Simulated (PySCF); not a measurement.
Gas-phase reaction: 2 SiI4 + 2 O → 4 I2 + Si2O2

Energies from PySCF (xtb for GFN2), thermal terms from the rigid-rotor harmonic-oscillator model, ideal gas at 1 bar. † marks an energy on the PBE0/def2-TZVP geometry and frequencies; other levels use their own. Open shells (unrestricted): O (multiplicity 3, electronic degeneracy 9); the rest are closed-shell singlets. GFN2 has no spin-polarisation term. Spin-orbit splitting is ignored; it lowers the true energy and changes the entropy of O. B3LYP is the form with VWN-RPA correlation. I: scalar-relativistic def2 core potential, no spin-orbit coupling. Si2O2: computed as isolated molecules; such fragments, hydroxides, amides, oligomers or adducts are transient or little studied in the gas. The harmonic model lacks anharmonicity and excited electronic states, which grow with temperature; levels with a mode under 35 cm⁻¹ are left out. Soft modes under 120 cm⁻¹ make the harmonic entropy rough for SiI4.

```json
[
 {"level": "B3LYP/def2-TZVP†", "ΔE electronic, kJ": "-475", "ΔH°(298 K), kJ": "-476", "ΔS°(298 K), J/K": "158", "ΔG°(1400 K), kJ": "-662"},
 {"level": "BLYP/def2-TZVP†", "ΔE electronic, kJ": "-557", "ΔH°(298 K), kJ": "-557", "ΔS°(298 K), J/K": "158", "ΔG°(1400 K), kJ": "-743"},
 {"level": "GFN2-xTB", "ΔE electronic, kJ": "-1250", "ΔH°(298 K), kJ": "-1253", "ΔS°(298 K), J/K": "153", "ΔG°(1400 K), kJ": "-1436"},
 {"level": "PBE0/def2-TZVP", "ΔE electronic, kJ": "-353", "ΔH°(298 K), kJ": "-354", "ΔS°(298 K), J/K": "158", "ΔG°(1400 K), kJ": "-540"},
 {"level": "r2SCAN/def2-TZVP†", "ΔE electronic, kJ": "-344", "ΔH°(298 K), kJ": "-345", "ΔS°(298 K), J/K": "158", "ΔG°(1400 K), kJ": "-531"}
]
```
ΔH° is lowest at GFN2-xTB and highest at r2SCAN/def2-TZVP†. No reference value is set beside these.
